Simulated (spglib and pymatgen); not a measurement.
# Ce3Co11B4: one structure

A powder of Ce₃Co₁₁B₄ is hexagonal.

Simulated powder pattern, Cu Kα, λ = 1.54184 Å (kinematic, ideal powder, no thermal factors, no anomalous dispersion; the 18 strongest lines at most, above 1 %, up to 2θ = 90°):

```
2θ (°)  I/Imax (%)
------  ----------
20.43           14
34.19          100
35.77           27
36.43         10.0
40.31          8.2
41.54           97
42.12          9.1
45.46           96
55.92           10
56.42          6.2
60.17          5.4
63.26           33
68.18           12
71.08           24
72.01           15
75.79           24
81.37           12
85.83           14
```

What lattice and cell parameters give these lines?

Centring P, a = 5.021 Å, b = 5.021 Å, c = 9.866 Å, α = 90.00°, β = 90.00°, γ = 120.00°. Lines: 20.43° (1 0 -1 0), 34.19° (1 0 -1 3), 35.77° (1 1 -2 0), 36.43° (0004), 40.31° (1 1 -2 2), 41.54° (2 0 -2 0), 42.12° (1 0 -1 4), 45.46° (1 1 -2 3), 55.92° (0006), 56.42° (2 0 -2 4), 60.17° (1 0 -1 6), 63.26° (2 1 -3 3), 68.18° (1 1 -2 6), 71.08° (3 0 -3 3), 72.01° (2 0 -2 6), 75.79° (2 2 -4 0), 81.37° (2 0 -2 7), 85.83° (3 1 -4 3). The structure behind the pattern has space group P6/mmm (No. 191); the lines alone need not fix it.

Coordinates from mp-13765 of the Materials Project (computed, not measured). Analysis: spglib and pymatgen, 0.01 Å.
